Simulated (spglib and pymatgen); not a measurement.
Simulated powder pattern, Fe Kα, λ = 1.93735 Å (kinematic, ideal powder, no thermal factors, no anomalous dispersion; the 14 strongest lines at most, above 1 %, up to 2θ = 90°):

```json
[
 {"2θ (°)": "18.89", "I/Imax (%)": "4.8"},
 {"2θ (°)": "26.84", "I/Imax (%)": "3.4"},
 {"2θ (°)": "33.02", "I/Imax (%)": "3.2"},
 {"2θ (°)": "38.32", "I/Imax (%)": "35"},
 {"2θ (°)": "43.05", "I/Imax (%)": "2.7"},
 {"2θ (°)": "47.40", "I/Imax (%)": "100"},
 {"2θ (°)": "51.46", "I/Imax (%)": "19"},
 {"2θ (°)": "55.31", "I/Imax (%)": "62"},
 {"2θ (°)": "58.98", "I/Imax (%)": "8.8"},
 {"2θ (°)": "62.52", "I/Imax (%)": "8.0"},
 {"2θ (°)": "65.94", "I/Imax (%)": "13"},
 {"2θ (°)": "69.28", "I/Imax (%)": "6.6"},
 {"2θ (°)": "82.05", "I/Imax (%)": "33"},
 {"2θ (°)": "88.24", "I/Imax (%)": "7.8"}
]
```

Task: Pick the candidate that matches the pattern.
A) Yb(As2Rh3)2, P-6m2 (No. 187), a = b = 7.2918 Å, c = 3.8090 Å, α = β = 90.00°, γ = 120.00°
B) Yb(FeGe)2, I4/mmm (No. 139), a = b = 3.8913 Å, c = 10.7067 Å, α = β = γ = 90.00°
C) Yb(AlGe)2, P-3m1 (No. 164), a = b = 4.1861 Å, c = 7.0710 Å, α = β = 90.00°, γ = 120.00°
D) Yb4Ge6Rh7, Im-3m (No. 229), a = b = c = 8.3486 Å, α = β = γ = 90.00°

Result: D, Yb4Ge6Rh7, Im-3m (No. 229), a = b = c = 8.3486 Å, α = β = γ = 90.00°

Other candidates: Yb(FeGe)2, DFT-relaxed, Materials Project mp-20510; Yb(AlGe)2, DFT-relaxed, Materials Project mp-4041; Yb(As2Rh3)2, DFT-relaxed, Materials Project mp-20082.

The structure is the DFT-relaxed one (GGA, GGA+U or r2SCAN) of Materials Project entry mp-570070. By spglib and pymatgen, symprec 0.01 Å.
